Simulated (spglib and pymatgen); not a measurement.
Space group C2/c (No. 15); a = 6.0041 Å, b = 10.3685 Å, c = 15.0515 Å, α = 90.00°, β = 91.60°, γ = 90.00°

```json
[
 {"atom": "Ba", "site": "4e", "symmetry": "2", "x": "0.0000", "y": "0.0033", "z": "0.7500"},
 {"atom": "Ba", "site": "8f", "symmetry": "1", "x": "0.0066", "y": "0.3344", "z": "0.0995"},
 {"atom": "Nd", "site": "4a", "symmetry": "-1", "x": "0.0000", "y": "0.0000", "z": "0.0000"},
 {"atom": "Ir", "site": "8f", "symmetry": "1", "x": "0.0140", "y": "0.6666", "z": "0.1663"},
 {"atom": "O", "site": "8f", "symmetry": "1", "x": "0.0281", "y": "0.1759", "z": "0.5927"},
 {"atom": "O", "site": "8f", "symmetry": "1", "x": "0.2387", "y": "0.0904", "z": "0.4002"},
 {"atom": "O", "site": "4e", "symmetry": "2", "x": "0.0000", "y": "0.5083", "z": "0.2500"},
 {"atom": "O", "site": "8f", "symmetry": "1", "x": "0.2979", "y": "0.0921", "z": "0.0789"},
 {"atom": "O", "site": "8f", "symmetry": "1", "x": "0.2642", "y": "0.2435", "z": "0.2407"}
]
```

Primitive lattice vectors (Å):
```
 3.0021  -5.1843   0.0000
 3.0021   5.1843   0.0000
-0.4211   0.0000  15.0456
```

Task: Compute the reciprocal basis b1, b2, b3 (a_i·b_j = 2π δ_ij).

Result: rows in 1/Å:
```
 1.0465  -0.6060   0.0293
 1.0465   0.6060   0.0293
 0.0000   0.0000   0.4176
```

Zone volume 0.5297 Å⁻³.

Task: How many irreducible k-points remain of a Γ-centred 6×6×2 mesh, with time reversal?

Result: 26 of 72.

Coordinates from mp-1214535 of the Materials Project (computed, not measured). By spglib and pymatgen, symprec 0.01 Å.
